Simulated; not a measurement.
**A self-consistent single point of a (001) slab of ZnS (cut from a parent of space group no. 186; 4 atoms in the cell) with the unnamed code**

Method of the run: PBE (plane waves, PAW; the unnamed code).

Input as run:

Input for a build of the unnamed code from before 0.2:
```yaml
crystal:
  lattice:
    - [3.805800, 0.000000, 0.000000]
    - [-1.902900, 3.295919, 0.000000]
    - [0.000000, 0.000000, 19.900400]
  atoms:
    - { symbol: Zn, position: [0.344428, 0.681952, 0.596671] }
    - { symbol: Zn, position: [0.643033, 0.310423, 0.445545] }
    - { symbol: S, position: [0.346366, 0.662517, 0.404600] }
    - { symbol: S, position: [0.666173, 0.345109, 0.553179] }
kpoints:
  mp_grid: { grid: [8, 8, 1] }
hamiltonian:
  xc: pbe
  pseudopotentials: { kind: paw }
scf:
  occupations: { method: fermi_dirac, width: 0.136 }
output:
  forces: true
  eigenvalues: true
  stress: true
```

The program printed (abridged):

```
WARN basis.ecutwfc = 420 eV, the default
WARN dft: RAYON_NUM_THREADS=1 ignored (pool sized by the plan → 1); use --threads N
scf.n_bands auto-derived: 23 (N_el = 36.0; filled up to band 18; 22 by the electrons, moments and atoms)
Pseudopotentials: kind: paw
Pseudopotential: Zn, paw, valence charge 12
Pseudopotential: S, paw, valence charge 6
Crystal: 4 atoms, lattice volume = 249.623 Å³
Basis set: ecut = 420 eV, 4891 PW (Γ), exchange–correlation on 54×54×270 points (8 copies of the dense FFT grid, shifted against one another)
Bands: 23, of which v1, the nominal top of the filled ones, is band 18 counted from 1 (17 counted from 0)
Symmetry: 1 space group operations
Space group: P1 (ITA 1), of the structure as read, at distance tolerance 6.3e-5 Å
k-points: 34 of 64 (time reversal used)
Initial density: superposition of atomic densities (neutral atoms: chi_scale 0, normalization atom), corrected by the library's trained network
Initial wavefunctions: pseudopotential atomic-orbital guess
Eigensolver: davidson
Functional: x = pbe(κ = 0.804, μ = 0.2195149727645171), c = pbe(β = 0.06672455060314922)
SCF iter   1: F=—  HF=-8443.611558 eV  |F-HF|=—  |Δ(HF+E_count)|=         —  Δρ=4.86e-3  dr2=8.17e-1  ethr=1.77e-3  ⟨swp⟩=9.1  Hψ=4927  notcnv=0
all-band conjugate gradients solve this SCF's bands
preconditioner: auto → Resta (q_TF=auto, 1.976 Å⁻¹)
SCF iter   2: F=—  HF=-8443.641301 eV  |F-HF|=—  |Δ(HF+E_count)|=   2.97e-2  Δρ=9.05e-3  dr2=2.30e0  ethr=1.77e-3  ⟨swp⟩=3.0  Hψ=1277  notcnv=0  recentre
preconditioner: auto → LDOS
SCF iter   3: F=—  HF=-8443.540261 eV  |F-HF|=—  |Δ(HF+E_count)|=   1.01e-1  Δρ=1.90e-3  dr2=1.58e-1  ethr=1.77e-3  ⟨swp⟩=2.6  Hψ=1216  notcnv=0
SCF iter   4: F=—  HF=-8443.526202 eV  |F-HF|=—  |Δ(HF+E_count)|=   1.41e-2  Δρ=4.38e-4  dr2=7.08e-3  ethr=4.40e-4  ⟨swp⟩=1.0  Hψ=1039  notcnv=0
SCF iter   5: F=—  HF=-8443.525831 eV  |F-HF|=—  |Δ(HF+E_count)|=   3.71e-4  Δρ=3.47e-4  dr2=1.98e-3  ethr=1.97e-5  ⟨swp⟩=1.4  Hψ=810  notcnv=0
SCF iter   6: F=—  HF=-8443.525704 eV  |F-HF|=—  |Δ(HF+E_count)|=   1.28e-4  Δρ=1.21e-4  dr2=3.31e-4  ethr=5.49e-6  ⟨swp⟩=1.0  Hψ=782  notcnv=0
SCF iter   7: F=—  HF=-8443.525685 eV  |F-HF|=—  |Δ(HF+E_count)|=   1.90e-5  Δρ=2.69e-5  dr2=7.05e-6  ethr=9.19e-7  ⟨swp⟩=1.0  Hψ=782  notcnv=0
SCF iter   8: F=—  HF=-8443.525633 eV  |F-HF|=—  |Δ(HF+E_count)|=   5.14e-5  Δρ=1.97e-5  dr2=5.78e-6  ethr=1.96e-8  ⟨swp⟩=2.2  Hψ=1239  notcnv=0
SCF iter   9: F=—  HF=-8443.525633 eV  |F-HF|=—  |Δ(HF+E_count)|=   6.00e-8  Δρ=1.06e-5  dr2=3.36e-6  ethr=1.61e-8  ⟨swp⟩=1.0  Hψ=782  notcnv=0
SCF iter  10: F=—  HF=-8443.525633 eV  |F-HF|=—  |Δ(HF+E_count)|=   1.65e-7  Δρ=5.16e-6  dr2=9.42e-7  ethr=9.33e-9  ⟨swp⟩=1.0  Hψ=782  notcnv=0
SCF iter  11: F=-8443.525633 eV  HF=-8443.525633 eV  |F-HF|=1.81e-9  |Δ(HF+E_count)|=   6.60e-8  Δρ=8.90e-7  dr2=2.77e-9  ethr=2.78e-10  ⟨swp⟩=5.8  Hψ=3493  notcnv=0
SCF 1 converged in 11 iterations: F = -8443.525633 eV  dr2 = 2.77e-9
SCF converged after 11 iterations
Free energy (F): -8443.525633 eV
Harris-Foulkes:  -8443.525633 eV  (|F-HF|=1.81e-9)
Internal energy: -8443.465337 eV  (E = F + TS)
E sigma→0 (E₀):  -8443.495485 eV
Entropy (-TS):   -0.060296 eV (-15.074 meV/atom)
Fermi energy:    -1.024802 eV
--- Per-component energies (eV) ---
  E_band       = -270.496124
  E_kinetic    = 474.491766
  E_local      = -20139.440681  (includes V_loc(G=0)·N_el)
  E_nonlocal   = 1284.382094
  E_hartree    = 9594.534491
  E_xc         = -467.454183
  E_vxc        = -277.140872  (∫ρ·V_xc dr)
  E_paw        = -4855.331589  (= ΣΔE_a)
  E_vpaw       = -801.858939  (= ΣTr[D̂ρ^β])
  E_aug_tail   = -0.000728  (compensation charges beyond the density's cutoff)
  E_ewald      = 5665.353494
  E_smearing   = -0.060296  (= −TS)
  E_closure    = -0.000000  (closes the sum)
  Σ components = -8443.525633   (vs F -8443.525633, Δ=0.00e0)
--- Forces (eV/Å), atoms counted from 1 ---
  atom   1  Zn    -0.17643382    -0.03858611    -1.04863758
  atom   2  Zn     0.41623640     0.15041615    -2.70884012
  atom   3  S     -0.46668537    -0.23837167     0.34716049
  atom   4  S      0.22688617     0.12654452     3.41031125
  max |Σ_I F_I| component: 5.96e-6 eV/Å
--- Stress (GPa, compression-positive) ---
       -0.410907      -0.419557       0.215426
       -0.419557      -0.094610       0.224162
        0.215426       0.224162       2.447435
  P = ⅓ Tr σ = 0.6473 GPa (6.473 kbar)
  The stress holds the Pulay correction. Without it, at fixed plane waves, as pw.x and ABINIT print it: P = 0.6273 GPa
--- Band table (eV; the first three rows and the last of 34) ---
  k-point 0: bands = ["-15.7526", "-13.1511", "-9.2608", "-9.2216", "-9.1833", "-8.8856", "-8.8819", "-8.0180", "-7.7019", "-7.5828", "-7.4003", "-7.3596", "-6.2875", "-3.4296", "-3.3138", "-2.7601", "-1.2236", "-0.9246", "-0.7451", "1.0757", [...]
  k-point 1: bands = ["-15.6684", "-13.0631", "-9.2569", "-9.2043", "-9.1532", "-8.8895", "-8.8811", "-8.0143", "-7.6924", "-7.5662", "-7.3995", "-7.3708", "-6.2056", "-4.1992", "-3.5311", "-2.5475", "-1.9048", "-1.1741", "-0.6609", "1.6178", [...]
  k-point 2: bands = ["-15.4523", "-12.8378", "-9.2391", "-9.1632", "-9.0730", "-8.8994", "-8.8632", "-8.0068", "-7.6456", "-7.5390", "-7.4226", "-7.3435", "-6.1703", "-5.2951", "-3.9430", "-3.3978", "-2.0226", "-1.6123", "-0.6690", "1.8622", [...]
  k-point 33: bands = ["-15.1057", "-12.4855", "-9.1765", "-9.1116", "-8.9011", "-8.8496", "-8.8088", "-7.9819", "-7.7626", "-7.5700", "-7.2594", "-7.2477", "-6.9057", "-6.1974", "-4.4556", "-4.2026", "-2.2271", "-1.9877", "-0.5230", "1.5018", [...]
```

The run converged in 11 iterations.

The starting cell comes from a database of computed structures (which also holds hypothetical and non-ambient phases and stackings), without a prior relaxation at this level. The slab is cut from that crystal, and its faces are unrelaxed. Its atoms were displaced at random. Spin polarisation is off, though cut faces can carry moments. The two faces of this cut differ, and no dipole correction was used. Forces in this geometry exceed 1 eV/Å.
